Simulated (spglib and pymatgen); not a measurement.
Space group P-6m2 (No. 187); a = b = 4.9090 Å, c = 4.0257 Å, α = β = 90.00°, γ = 120.00°

```csv
atom,site,symmetry,x,y,z
Ho,1a,-6m2,0.0000,0.0000,0.0000
Cu,1e,-6m2,0.6667,0.3333,0.0000
Cu,3k,mm2,0.0021,0.5010,0.5000
Ni,1c,-6m2,0.3333,0.6667,0.0000
```

### Question
What layers does a cut along (100) meet, and what is the surface unit cell?

### Answer
Surface mesh 4.026 Å × 4.909 Å, angle 90.0°, area 19.76 Å². The stacking repeats (up to a lateral shift) every 4.251 Å. Layers (atoms within 0.1 Å grouped), per mesh:

| layer | height (Å) | atoms | gap to next (Å) |
|---|---|---|---|
| 1 | 0.00 | Ho Cu | 1.41 |
| 2 | 1.42 | Ni | 0.70 |
| 3 | 2.12 | Cu2 | 0.71 |
| 4 | 2.83 | Cu | 1.42 |

Structure: Materials Project mp-1223765, relaxed with DFT. Worked out with spglib and pymatgen to 0.01 Å.
